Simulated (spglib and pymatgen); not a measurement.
**Tb$_{2}$SiGe in Amm2**

```cif
data_Ge2Si2Tb4
_chemical_formula_sum 'Tb4 Si2 Ge2'
_space_group_name_H-M_alt 'Amm2'
_space_group_IT_number 38
_space_group_name_Hall 'A 2 -2'
_cell_length_a 3.89553
_cell_length_b 4.30036
_cell_length_c 10.65284
_cell_angle_alpha 90.000
_cell_angle_beta 90.000
_cell_angle_gamma 90.000
loop_
_atom_site_label
_atom_site_type_symbol
_atom_site_symmetry_multiplicity
_atom_site_Wyckoff_symbol
_atom_site_fract_x
_atom_site_fract_y
_atom_site_fract_z
_atom_site_occupancy
Tb1 Tb 2 b 0.50000 0.50000 0.36078 1
Tb2 Tb 2 a 0.00000 0.00000 0.14024 1
Si1 Si 2 a 0.00000 0.00000 0.41959 1
Ge1 Ge 2 b 0.50000 0.50000 0.07938 1
```

Problem. What layers does a cut along (110) meet, and what is the surface unit cell?

Solution. Surface mesh 5.802 Å × 10.653 Å, angle 90.0°, area 61.81 Å². The stacking repeats (up to a lateral shift) every 1.444 Å. Layers (atoms within 0.1 Å grouped), per mesh:

```csv
layer,height (Å),atoms,gap to next (Å)
1,0.00,Si Tb2 Ge,1.44
```

The structure is the DFT-relaxed one (GGA, GGA+U or r2SCAN) of Materials Project entry mp-1217674. Analysis: spglib and pymatgen, 0.01 Å.
